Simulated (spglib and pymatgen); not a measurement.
Space group P6₃/mcm (No. 193); a = b = 8.744 Å, c = 5.944 Å, α = β = 90.00°, γ = 120.00°

| atom | site | symmetry | x | y | z |
|---|---|---|---|---|---|
| Zr | 4d | 3.2 | 0.3333 | 0.6667 | 0.0000 |
| Zr | 6g | m2m | 0.2561 | 0.2561 | 0.7500 |
| Cu | 2b | -3.m | 0.0000 | 0.0000 | 0.0000 |
| Pb | 6g | m2m | 0.3876 | 0.3876 | 0.2500 |

Question: Expand the sites to the full conventional cell.

Answer: 18 atoms, in fractional coordinates:

| atom | x | y | z |
|---|---|---|---|
| Zr | 0.3333 | 0.6667 | 0.0000 |
| Zr | 0.3333 | 0.6667 | 0.5000 |
| Zr | 0.6667 | 0.3333 | 0.0000 |
| Zr | 0.6667 | 0.3333 | 0.5000 |
| Zr | 0.0000 | 0.2561 | 0.2500 |
| Zr | 0.0000 | 0.7439 | 0.7500 |
| Zr | 0.2561 | 0.0000 | 0.2500 |
| Zr | 0.2561 | 0.2561 | 0.7500 |
| Zr | 0.7439 | 0.0000 | 0.7500 |
| Zr | 0.7439 | 0.7439 | 0.2500 |
| Cu | 0.0000 | 0.0000 | 0.0000 |
| Cu | 0.0000 | 0.0000 | 0.5000 |
| Pb | 0.0000 | 0.3876 | 0.7500 |
| Pb | 0.0000 | 0.6124 | 0.2500 |
| Pb | 0.3876 | 0.0000 | 0.7500 |
| Pb | 0.3876 | 0.3876 | 0.2500 |
| Pb | 0.6124 | 0.0000 | 0.2500 |
| Pb | 0.6124 | 0.6124 | 0.7500 |

Structure: Materials Project mp-1188531, relaxed with DFT. Analysis: spglib and pymatgen, 0.01 Å.
